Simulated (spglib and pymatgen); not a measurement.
# RbBH$_{4}$ in F-43m

Space group F-43m (No. 216); a = b = c = 6.906 Å, α = β = γ = 90.00°

```csv
atom,site,symmetry,x,y,z
Rb,4a,-43m,0.0000,0.0000,0.0000
B,4b,-43m,0.5000,0.5000,0.5000
H,16e,.3m,0.6024,0.6024,0.6024
```

**Question.** Expand the sites to the full conventional cell.

**Answer.** 24 atoms, in fractional coordinates:

```csv
atom,x,y,z
Rb,0.0000,0.0000,0.0000
Rb,0.0000,0.5000,0.5000
Rb,0.5000,0.0000,0.5000
Rb,0.5000,0.5000,0.0000
B,0.0000,0.0000,0.5000
B,0.0000,0.5000,0.0000
B,0.5000,0.0000,0.0000
B,0.5000,0.5000,0.5000
H,0.1024,0.1024,0.6024
H,0.1024,0.3976,0.8976
H,0.1024,0.6024,0.1024
H,0.1024,0.8976,0.3976
H,0.3976,0.1024,0.8976
H,0.3976,0.3976,0.6024
H,0.3976,0.6024,0.3976
H,0.3976,0.8976,0.1024
H,0.6024,0.1024,0.1024
H,0.6024,0.3976,0.3976
H,0.6024,0.6024,0.6024
H,0.6024,0.8976,0.8976
H,0.8976,0.1024,0.3976
H,0.8976,0.3976,0.1024
H,0.8976,0.6024,0.8976
H,0.8976,0.8976,0.6024
```

The structure is the DFT-relaxed one (GGA, GGA+U or r2SCAN) of Materials Project entry mp-1219553. (spglib and pymatgen; tolerance 0.01 Å.)
